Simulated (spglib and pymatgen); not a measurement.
**Sm3Dy: one structure**

```yaml
crystal:
  lattice:
    - [7.35526, 0.00000, 0.00000]
    - [-3.67763, 6.36984, 0.00000]
    - [0.00000, 0.00000, 5.87359]
  atoms:
    - { symbol: Sm, position: [0.16847, 0.33694, 0.25000] }
    - { symbol: Sm, position: [0.83153, 0.66306, 0.75000] }
    - { symbol: Sm, position: [0.83153, 0.16847, 0.75000] }
    - { symbol: Sm, position: [0.16847, 0.83153, 0.25000] }
    - { symbol: Sm, position: [0.66306, 0.83153, 0.25000] }
    - { symbol: Sm, position: [0.33694, 0.16847, 0.75000] }
    - { symbol: Dy, position: [0.33333, 0.66667, 0.75000] }
    - { symbol: Dy, position: [0.66667, 0.33333, 0.25000] }
```

Q: Give the reciprocal lattice vectors (with 2π) and the volume of the Brillouin zone.

A: rows in 1/Å:
```
0.8542  0.4932  0.0000
0.0000  0.9864  0.0000
0.0000  0.0000  1.0697
```

Zone volume 0.9014 Å⁻³.

Q: Reduce the Γ-centred 4×4×4 Monkhorst–Pack mesh by symmetry and time reversal: how many points are left?

A: 12 of 64.

The structure is the DFT-relaxed one (GGA, GGA+U or r2SCAN) of Materials Project entry mp-979355. (spglib and pymatgen; tolerance 0.01 Å.)
